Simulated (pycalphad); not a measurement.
# Phase fractions of Zn-59.7Sn (at.%)

All values are pycalphad results on the COST 507 light-alloy database (1999) (1 atm), not direct measurements. The data set is of 1999 and partly superseded. Amounts are mole fractions of atoms.

```json
[
 {"T (K)": "590", "liquid": "1.000", "hcp (Zn)": "-", "bct (Sn)": "-"},
 {"T (K)": "570", "liquid": "0.935", "hcp (Zn)": "0.065", "bct (Sn)": "-"},
 {"T (K)": "550", "liquid": "0.857", "hcp (Zn)": "0.143", "bct (Sn)": "-"},
 {"T (K)": "530", "liquid": "0.798", "hcp (Zn)": "0.202", "bct (Sn)": "-"},
 {"T (K)": "510", "liquid": "0.752", "hcp (Zn)": "0.248", "bct (Sn)": "-"},
 {"T (K)": "490", "liquid": "0.716", "hcp (Zn)": "0.284", "bct (Sn)": "-"},
 {"T (K)": "470", "liquid": "-", "hcp (Zn)": "0.400", "bct (Sn)": "0.600"},
 {"T (K)": "450", "liquid": "-", "hcp (Zn)": "0.400", "bct (Sn)": "0.600"},
 {"T (K)": "430", "liquid": "-", "hcp (Zn)": "0.400", "bct (Sn)": "0.600"},
 {"T (K)": "410", "liquid": "-", "hcp (Zn)": "0.401", "bct (Sn)": "0.599"},
 {"T (K)": "390", "liquid": "-", "hcp (Zn)": "0.401", "bct (Sn)": "0.599"},
 {"T (K)": "370", "liquid": "-", "hcp (Zn)": "0.401", "bct (Sn)": "0.599"},
 {"T (K)": "350", "liquid": "-", "hcp (Zn)": "0.402", "bct (Sn)": "0.598"},
 {"T (K)": "330", "liquid": "-", "hcp (Zn)": "0.402", "bct (Sn)": "0.598"},
 {"T (K)": "310", "liquid": "-", "hcp (Zn)": "0.402", "bct (Sn)": "0.598"}
]
```
